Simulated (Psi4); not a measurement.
Cl3Si, charge -1, singlet, geometry from GFN2-xTB of the parent state (a state made from the parent by changing its charge) (a gas-phase anion, which may not be bound at this level).

Input for Psi4:
```
memory 2 GB

molecule {
-1 1
  Si    0.30534902    0.30108305    0.30322167
  Cl   -0.85134863   -0.87589088    1.47732074
  Cl    1.47133362   -0.85554212   -0.88186222
  Cl   -0.87144888    1.48348225   -0.84517049
}

set basis 6-31g**

energy('r2scan')
print_variables()
```

What does this run give for the total energy, nuclear repulsion energy, number of basis functions?


| Quantity | Value |
|---|---|
| total energy | -1670.0675 Eh |
| nuclear repulsion energy | 325.1371 Eh |
| number of basis functions | 76 |

A gas-phase anion may not be bound at this level; its values then depend on the basis.
